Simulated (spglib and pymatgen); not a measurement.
# Tm3FeSi3: one structure

```
CELL_PARAMETERS angstrom
      5.14963    -2.04888     0.00000
      5.14963     2.04888     0.00000
     -4.80364     0.00000    12.38606
ATOMIC_POSITIONS crystal
  Tm 0.25109 0.25109 0.77020
  Tm 0.74891 0.74891 0.22980
  Tm 0.47465 0.47465 0.61981
  Tm 0.52535 0.52535 0.38019
  Tm 0.60036 0.60036 0.91891
  Tm 0.39964 0.39964 0.08109
  Fe 0.24706 0.24706 0.41597
  Fe 0.75294 0.75294 0.58403
  Si 0.85533 0.85533 0.45628
  Si 0.14467 0.14467 0.54372
  Si 0.88448 0.88448 0.92427
  Si 0.11552 0.11552 0.07573
  Si 0.94453 0.94453 0.75741
  Si 0.05547 0.05547 0.24259
```

Give the reciprocal lattice vectors (with 2π) and the volume of the Brillouin zone.

rows in 1/Å:
```
 0.6101  -1.5333   0.2366
 0.6101   1.5333   0.2366
 0.0000   0.0000   0.5073
```

Zone volume 0.9490 Å⁻³.

How many irreducible k-points remain of a Γ-centred 10×10×4 mesh, with time reversal?

117 of 400.

Structure: Materials Project mp-12838, relaxed with DFT. Analysis: spglib and pymatgen, 0.01 Å.
